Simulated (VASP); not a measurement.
# Lattice of ZrNi2 across functionals and dispersion corrections

Aim: relax ZrNi2 at several levels and hold each cell against experiment. The levels: PBEsol, LDA, PBE, r2SCAN and PBEsol + D3(BJ). The start is a cell from a database of measured crystal structures.

Program: VASP 6.6.1. Level of theory: PBEsol, spin-polarised from a ferromagnetic start; plane waves and PAW (Zr_sv, Ni), in the first sound run; inputs show where later runs differ. Results are calculated unless marked as measured.

### Step 1. The starting structure

Before any relaxation, the start is as follows. It takes space group Fd-3m (No. 227, cubic). The conventional cell has a = 6.915 Å, b = 6.915 Å, c = 6.915 Å, α = 90.00°, β = 90.00°, γ = 90.00°. Nearest to Zr lie 12 Ni at 2.87 Å and 4 Zr at 2.99 Å. Ni has 6 Ni at 2.44 Å and 6 Zr at 2.87 Å nearest. Farther neighbours are not listed.

### Step 2. Relaxation with PBEsol

Properties are meant for the cell that this level of theory prefers, so cell and atoms are relaxed first (ISIF = 3) until forces and stress are small; EDIFFG sets the threshold. PBEsol restores the gradient expansion of exchange and is tuned for the cells of solids.

The input, INCAR:

```
SYSTEM = ZrNi2
PREC = Accurate
ENCUT = 520
EDIFF = 1E-06
NELM = 100
ISMEAR = -1
SIGMA = 0.05
LREAL = .FALSE.
ALGO = Normal
GGA = PS
NBANDS = 45
ISPIN = 2
MAGMOM = 0 0 1 1 1 1
LASPH = .TRUE.
LMAXMIX = 4
LORBIT = 11
LWAVE = .FALSE.
LCHARG = .FALSE.
KPAR = 2
IBRION = 2
NSW = 60
ISIF = 3
EDIFFG = -0.01
```

The input, POSCAR:

```
ZrNi2
1.0
    0.0000000000      3.4577500000      3.4577500000
    3.4577500000      0.0000000000      3.4577500000
    3.4577500000      3.4577500000      0.0000000000
Zr Ni
2 4
Direct
    0.0000000000      0.0000000000      0.0000000000
    0.2500000000      0.2500000000      0.2500000000
    0.6250000000      0.6250000000      0.6250000000
    0.1250000000      0.6250000000      0.6250000000
    0.6250000000      0.6250000000      0.1250000000
    0.6250000000      0.1250000000      0.6250000000
```

The input, KPOINTS:

```
Automatic mesh
0
Gamma
6 6 6
0 0 0
```

PAW data sets: Zr_sv and Ni (PBE family, release 64).

Command:

```sh
> mpirun -np 2 vasp_std
```

Log:

```text
[banner, memory and clock lines left out]
running    2 mpi-ranks, on    1 nodes
 distrk:  each k-point on    1 cores,    2 groups
 distr:  one band on    1 cores,    1 groups

 POSCAR found type information on POSCAR ZrNi
 POSCAR found :  2 types and       6 ions
|                                                                             |
|               ----> ADVICE to this user running VASP <----                  |
|                                                                             |
|     You enforced a specific xc type in the INCAR file but a different       |
|     [... a line on the potential file left out ...]
|     I HOPE YOU KNOW WHAT YOU ARE DOING!                                     |
|                                                                             |

 LDA part: xc-table for (Slater+PW92), standard interpolation
 POSCAR, INCAR and KPOINTS ok, starting setup
 FFT: planning ... GRIDC
 FFT: planning ... GRID_SOFT
 FFT: planning ... GRID
 WAVECAR not read
 entering main loop
       N       E                     dE             d eps       ncg     rms          rms(c)
DAV:   1     0.662936308084E+03    0.66294E+03   -0.29096E+04  2880   0.184E+03
DAV:   2     0.224814612269E+02   -0.64045E+03   -0.60587E+03  2893   0.443E+02
DAV:   3    -0.453638135343E+02   -0.67845E+02   -0.62238E+02  3181   0.162E+02
DAV:   4    -0.525217961538E+02   -0.71580E+01   -0.70631E+01  4843   0.365E+01
DAV:   5    -0.527810307368E+02   -0.25923E+00   -0.25875E+00  3925   0.697E+00    0.367E+01
DAV:   6    -0.719940005303E+02   -0.19213E+02   -0.12417E+02  3822   0.142E+02    0.447E+01
DAV:   7    -0.458702634313E+02    0.26124E+02   -0.44500E+01  3422   0.748E+01    0.776E+00
DAV:   8    -0.463113399938E+02   -0.44108E+00   -0.66178E+00  4118   0.205E+01    0.118E+01
DAV:   9    -0.453701624034E+02    0.94118E+00   -0.22605E+00  4085   0.173E+01    0.189E+00
DAV:  10    -0.453657739374E+02    0.43885E-02   -0.12127E-01  3468   0.238E+00    0.118E+00
DAV:  11    -0.453627282774E+02    0.30457E-02   -0.31424E-02  4010   0.107E+00    0.455E-01
DAV:  12    -0.453626867399E+02    0.41537E-04   -0.34340E-03  3998   0.340E-01    0.222E-01
DAV:  13    -0.453626530904E+02    0.33650E-04   -0.62352E-04  3455   0.164E-01    0.112E-01
DAV:  14    -0.453626216349E+02    0.31456E-04   -0.51692E-05  3701   0.571E-02    0.684E-02
DAV:  15    -0.453625824963E+02    0.39139E-04   -0.15964E-05  4263   0.445E-02    0.339E-02
DAV:  16    -0.453625707605E+02    0.11736E-04   -0.11010E-05  3981   0.338E-02    0.736E-03
DAV:  17    -0.453625703600E+02    0.40049E-06   -0.21380E-06  2410   0.789E-03
   1 F= -.45362570E+02 E0= -.45338675E+02  d E =-.453626E+02  mag=    -0.0002
 curvature:   0.00 expect dE= 0.000E+00 dE for cont linesearch  0.000E+00
 trial: gam= 0.00000 g(F)=  0.781E-47 g(S)=  0.640E-01 ort = 0.000E+00 (trialstep = 0.100E+01)
 search vector abs. value=  0.640E-01
 bond charge predicted
       N       E                     dE             d eps       ncg     rms          rms(c)
DAV:   1    -0.474251290642E+02   -0.20626E+01   -0.23224E+01  3322   0.454E+01    0.166E+01
DAV:   2    -0.570540353924E+02   -0.96289E+01   -0.35970E+01  3626   0.839E+01    0.297E+01
DAV:   3    -0.454785437214E+02    0.11575E+02   -0.16502E+01  3446   0.512E+01    0.356E+00
DAV:   4    -0.454153932068E+02    0.63151E-01   -0.17734E+00  4550   0.935E+00    0.333E+00
DAV:   5    -0.453484407498E+02    0.66952E-01   -0.30758E-01  4335   0.522E+00    0.122E+00
DAV:   6    -0.453532174747E+02   -0.47767E-02   -0.12666E-02  3686   0.792E-01    0.723E-01
DAV:   7    -0.453572992997E+02   -0.40818E-02   -0.16155E-02  4484   0.433E-01    0.220E-01
DAV:   8    -0.453570252706E+02    0.27403E-03   -0.69776E-04  3922   0.243E-01    0.139E-01
DAV:   9    -0.453570658128E+02   -0.40542E-04   -0.16199E-04  3848   0.114E-01    0.606E-02
DAV:  10    -0.453570342530E+02    0.31560E-04   -0.39713E-05  4325   0.678E-02    0.216E-02
DAV:  11    -0.453570321408E+02    0.21122E-05   -0.77251E-06  3470   0.164E-02    0.110E-02
DAV:  12    -0.453570308692E+02    0.12716E-05   -0.10559E-06  1665   0.115E-02    0.441E-03
DAV:  13    -0.453570305198E+02    0.34938E-06   -0.38541E-07  1610   0.435E-03
   2 F= -.45357031E+02 E0= -.45332284E+02  d E =0.553984E-02  mag=     0.0000
 trial-energy change:    0.005540  1 .order    0.007555   -0.064037    0.079147
 step:   0.4683(harm=  0.4472)  dis= 0.00000  next Energy=   -45.377770 (dE=-0.152E-01)
 bond charge predicted
       N       E                     dE             d eps       ncg     rms          rms(c)
DAV:   1    -0.459226644329E+02   -0.56563E+00   -0.65204E+00  3296   0.249E+01    0.797E+00
DAV:   2    -0.491203850547E+02   -0.31977E+01   -0.11492E+01  3710   0.377E+01    0.201E+01
DAV:   3    -0.453784819892E+02    0.37419E+01   -0.50783E+00  3559   0.309E+01    0.197E+00
DAV:   4    -0.453849655969E+02   -0.64836E-02   -0.44720E-01  3644   0.356E+00    0.118E+00
DAV:   5    -0.453803163517E+02    0.46492E-02   -0.19587E-02  3923   0.697E-01    0.682E-01
DAV:   6    -0.453778971640E+02    0.24192E-02   -0.41966E-03  4448   0.373E-01    0.191E-01
DAV:   7    -0.453780704898E+02   -0.17333E-03   -0.13459E-03  4359   0.205E-01    0.559E-02
DAV:   8    -0.453780697251E+02    0.76473E-06   -0.60795E-05  3796   0.550E-02    0.337E-02
DAV:   9    -0.453780631295E+02    0.65956E-05   -0.20351E-05  4377   0.321E-02    0.899E-03
DAV:  10    -0.453780634546E+02   -0.32511E-06   -0.41024E-06  2905   0.118E-02
   3 F= -.45378063E+02 E0= -.45353813E+02  d E =-.154931E-01  mag=    -0.0000
 curvature:  -0.22 expect dE=-0.913E-06 dE for cont linesearch -0.913E-06
 trial: gam=-0.00793 g(F)=  0.341E-45 g(S)=  0.409E-05 ort = 0.512E-03 (trialstep = 0.894E+00)
 search vector abs. value=  0.361E-09
 reached required accuracy - stopping structural energy minimisation
```

The job ended after 1.9 min (2 MPI ranks of AMD EPYC 9R45, shared host; peak memory 0.54 GiB; 3.5 min of CPU time).

Lines that name or quote the potential files are left out of all logs, and their timing lines are given in words.

OUTCAR, selected parts (step 2):

```text
ion  position               nearest neighbor table
   1  0.000  0.000  0.000-   4 2.87   5 2.87   6 2.87   5 2.87   3 2.87   3 2.87   5 2.87   3 2.87
                             6 2.87   6 2.87   4 2.87   4 2.87   2 2.99   2 2.99   2 2.99   2 2.99
   2  0.250  0.250  0.250-   4 2.87   5 2.87   6 2.87   3 2.87   3 2.87   5 2.87   3 2.87   5 2.87
                             6 2.87   4 2.87   4 2.87   6 2.87   1 2.99   1 2.99   1 2.99   1 2.99
   3  0.625  0.625  0.625-   4 2.44   5 2.44   6 2.44   5 2.44   6 2.44   4 2.44   1 2.87   2 2.87
                             1 2.87   2 2.87   1 2.87   2 2.87
   4  0.125  0.625  0.625-   3 2.44   5 2.44   6 2.44   3 2.44   5 2.44   6 2.44   1 2.87   2 2.87
                             2 2.87   1 2.87   2 2.87   1 2.87
   5  0.625  0.625  0.125-   3 2.44   3 2.44   4 2.44   6 2.44   6 2.44   4 2.44   1 2.87   2 2.87
                             1 2.87   2 2.87   1 2.87   2 2.87
   6  0.625  0.125  0.625-   3 2.44   5 2.44   3 2.44   4 2.44   5 2.44   4 2.44   1 2.87   2 2.87
                             1 2.87   2 2.87   1 2.87   2 2.87

  LATTYP: Found a face centered cubic cell.
 ALAT       =     6.9155000000

 Subroutine GETGRP returns: Found 48 space group operations
 (whereof 24 operations were pure point group operations)

The static configuration has the point symmetry T_d .
 The point group associated with its full space group is O_h .

 Found     16 irreducible k-points:

   k-points           NKPTS =     16   k-points in BZ     NKDIM =     16   number of bands    NBANDS=     45

   dimension x,y,z NGX =    36 NGY =   36 NGZ =   36
   dimension x,y,z NGXF=    72 NGYF=   72 NGZF=   72

   ENCUT  =  520.0 eV  38.22 Ry    6.18 a.u.   9.09  9.09  9.09*2*pi/ulx,y,z

   NELECT =      64.0000    total number of electrons

 k-points in reciprocal lattice and weights: Automatic mesh
   0.00000000  0.00000000  0.00000000       0.005
   0.16666667  0.00000000  0.00000000       0.037
   0.33333333  0.00000000  0.00000000       0.037
   0.50000000  0.00000000  0.00000000       0.019
   0.16666667  0.16666667  0.00000000       0.028
   0.33333333  0.16666667  0.00000000       0.111
   0.50000000  0.16666667  0.00000000       0.111
  -0.33333333  0.16666667  0.00000000       0.111
  -0.16666667  0.16666667  0.00000000       0.056
[...]
-0.33333333  0.33333333  0.16666667       0.111
  -0.33333333  0.50000000  0.16666667       0.056

 average (electrostatic) potential at core
       1 -73.0263       2 -73.0263       3 -80.8676       4 -80.8676       5 -80.8676
       6 -80.8676

 E-fermi :  10.4439

 spin component 1
 k-point     1 :       0.0000    0.0000    0.0000
  band No.  band energies     occupation
    ...
     30       9.5753      1.00000
     31       9.5753      1.00000
     32      10.1724      0.99563
     33      10.1724      0.99563
     34      10.1724      0.99563
     35      11.0247      0.00001
     36      11.2540      0.00000
     37      11.2540      0.00000
     38      11.2540      0.00000
     39      14.6990      0.00000
    ...

 k-point     2 :       0.1667    0.0000    0.0000
  band No.  band energies     occupation
    ...
     31       9.6415      1.00000
     32       9.9469      0.99995
     33      10.1724      0.99564
     34      10.4333      0.55290
     35      10.4333      0.55290
     36      11.1724      0.00000
     37      11.1724      0.00000
     38      12.4287      0.00000
     39      14.5501      0.00000
     40      14.5501      0.00000
    ...

 k-point     3 :       0.3333    0.0000    0.0000
  band No.  band energies     occupation
    ...
     29       9.2513      1.00000
     30      10.0881      0.99919
     31      10.1723      0.99564
     32      10.3015      0.94517
     33      10.3015      0.94517
     34      10.5299      0.15197
     35      10.5299      0.15197
     36      11.1931      0.00000
     37      11.1931      0.00000
     38      12.6955      0.00000
    ...

 k-point     4 :       0.5000    0.0000    0.0000
  band No.  band energies     occupation
    ...
     28       9.2856      1.00000
     29       9.2856      1.00000
     30      10.1723      0.99565
     31      10.2109      0.99062
     32      10.2109      0.99062
     33      10.8528      0.00028
     34      11.0304      0.00001
     35      11.0304      0.00001
     36      11.1637      0.00000
     37      11.1637      0.00000
    ...

 k-point     5 :       0.1667    0.1667    0.0000
  band No.  band energies     occupation
    ...
     29       9.3926      1.00000
     30       9.4584      1.00000
     31       9.4584      1.00000
     32       9.7702      1.00000
     33      10.2668      0.97185
     34      10.5219      0.17370
     35      10.5219      0.17370
     36      11.2694      0.00000
     37      11.2694      0.00000
     38      12.5085      0.00000
    ...

 k-point     6 :       0.3333    0.1667    0.0000
  band No.  band energies     occupation
    ...
     28       9.2529      1.00000
     29       9.3359      1.00000
     30       9.6254      1.00000
     31       9.7197      1.00000
     32      10.0873      0.99920
     33      10.5427      0.12184
     34      10.6471      0.01690
     35      10.9005      0.00011
     36      11.0255      0.00001
     37      11.3960      0.00000
    ...

  Total       -0.0130197     -0.0130197     -0.0130197      0.0000000      0.0000000      0.0000000
  in kB       -0.2569912     -0.2569912     -0.2569912      0.0000000      0.0000000      0.0000000
  external PRESSURE =      -0.2569912 kB  Pullay stress =       0.0000000 kB

  energy-cutoff  :      520.00
  volume of cell :       81.17
      direct lattice vectors                 reciprocal lattice vectors
     0.000000000  3.436538256  3.436538256    -0.145495252  0.145495252  0.145495252
     3.436538256  0.000000000  3.436538256     0.145495252 -0.145495252  0.145495252
     3.436538256  3.436538256  0.000000000     0.145495252  0.145495252 -0.145495252

 POSITION                                       TOTAL-FORCE (eV/Angst)
 -----------------------------------------------------------------------------------
      0.00000      0.00000      0.00000        -0.000000     -0.000000     -0.000000
      1.71827      1.71827      1.71827         0.000000      0.000000      0.000000
      4.29567      4.29567      4.29567        -0.000000     -0.000000      0.000000
      4.29567      2.57740      2.57740        -0.000000     -0.000000     -0.000000
      2.57740      2.57740      4.29567        -0.000000     -0.000000      0.000000
      2.57740      4.29567      2.57740        -0.000000     -0.000000     -0.000000
 -----------------------------------------------------------------------------------
    total drift:                                0.000000      0.000000      0.000000

  FREE ENERGIE OF THE ION-ELECTRON SYSTEM (eV)
  ---------------------------------------------------
  free  energy   TOTEN  =       -45.3780634546 eV

  energy  without entropy=      -45.3295619886  energy(sigma->0) =      -45.35381272

 reached required accuracy - stopping structural energy minimisation

 total charge
# of ion       s       p       d       tot
------------------------------------------
    1        2.246   5.986   1.627   9.860
    2        2.246   5.986   1.627   9.860
    3        0.547   0.561   8.309   9.417
    4        0.547   0.561   8.309   9.417
    5        0.547   0.561   8.309   9.417
    6        0.547   0.561   8.309   9.417
--------------------------------------------------
tot          6.680  14.215  36.492  57.387

 magnetization (x)
# of ion       s       p       d       tot
------------------------------------------
    1       -0.000  -0.000   0.000  -0.000
    2       -0.000  -0.000   0.000  -0.000
    3       -0.000   0.000  -0.000  -0.000
    4       -0.000   0.000  -0.000  -0.000
    5       -0.000   0.000  -0.000  -0.000
    6       -0.000   0.000  -0.000  -0.000
--------------------------------------------------
tot         -0.000  -0.000  -0.000  -0.000

[... 3 further parts left out ...]
```

CONTCAR:

```
ZrNi2
   1.00000000000000
     0.0000000000000000    3.4365382558246909    3.4365382558246909
     3.4365382558246909    0.0000000000000000    3.4365382558246909
     3.4365382558246909    3.4365382558246909    0.0000000000000000
  Zr              Ni
     2     4
Direct
     0.0000000000000000    0.0000000000000000    0.0000000000000000
     0.2500000000000000    0.2500000000000000    0.2500000000000000
     0.6250000000000000    0.6250000000000000    0.6250000000000000
     0.1250000000000000    0.6250000000000000    0.6250000000000000
     0.6250000000000000    0.6250000000000000    0.1250000000000000
     0.6250000000000000    0.1250000000000000    0.6250000000000000
```

The moments of the start collapse, so the state is non-magnetic; other starts or orders were not tried. The k-mesh is coarse for a metal. The PAW data sets were made with PBE, which is usual practice but a small mismatch for other functionals. The run keeps the 48 symmetry operations of its start, so it cannot find a distortion of lower symmetry.

Relaxation path:

| step | energy less that of the first step (eV) | largest force (eV/Å) | pressure (GPa) | volume (Å³) |
| --- | --- | --- | --- | --- |
| 1 | 0.0000 | 0.0000 | -3.16 | 82.68 |
| 2 | 0.0055 | 0.0000 | 4.06 | 79.47 |
| 3 | -0.0155 | 0.0000 | -0.03 | 81.17 |

| conventional cell, symmetrised | before | after | change |
| --- | --- | --- | --- |
| a (Å) | 6.915 | 6.873 | -0.6 % |
| b (Å) | 6.915 | 6.873 | -0.6 % |
| c (Å) | 6.915 | 6.873 | -0.6 % |
| volume (Å³/atom) | 13.78 | 13.53 | -1.8 % |

The relaxed structure:

```xyz
6
Lattice="0.0000 3.4365 3.4365 3.4365 0.0000 3.4365 3.4365 3.4365 0.0000" Properties=species:S:1:pos:R:3 pbc="T T T"
Zr    0.0000    0.0000    0.0000
Zr    1.7183    1.7183    1.7183
Ni    4.2957    4.2957    4.2957
Ni    4.2957    2.5774    2.5774
Ni    2.5774    2.5774    4.2957
Ni    2.5774    4.2957    2.5774
```

Numbers from this step:

| Quantity | Value |
| --- | --- |
| electrons | 64 |
| bands | 45 |
| irreducible k-points | 16 |
| symmetry operations | 48 |
| free energy (TOTEN) | -45.38 eV |
| energy at zero smearing | -45.35 eV |
| Fermi energy | 10.44 eV |
| pressure | -0.02570 GPa |
| metallic | yes |
| SCF cycles over all ionic steps | 40 |

The spin moment in the PAW sphere vanishes on all atoms.

It ends with forces that vanish by symmetry and a pressure of -0.03 GPa. The volume lies -1.8 % from that of the database's start, which holds the thermal and zero-point expansion of its experiment. The conventional cell has a = 6.873 Å.

[end of part 1 of 3]

[Lines on the potential files, build, host, timing and source positions are cut from VASP's logs without a mark.]

[Logs are printed without paths, hosts, clocks, repeated set-up lines and the standing remarks that a program may print on its own settings, such as how far it seeks lower states.]

[Hosts, paths, dates, database ids (printed as entryN), source tags and the programs' standing remarks are cut or masked in the printed files.]

[A measured line is paired with the nearest computed mode of its activity, which favours agreement.]

[In band tables of VASP the shares of atoms and orbitals are scaled to a sum of 1 inside the atoms' spheres.]
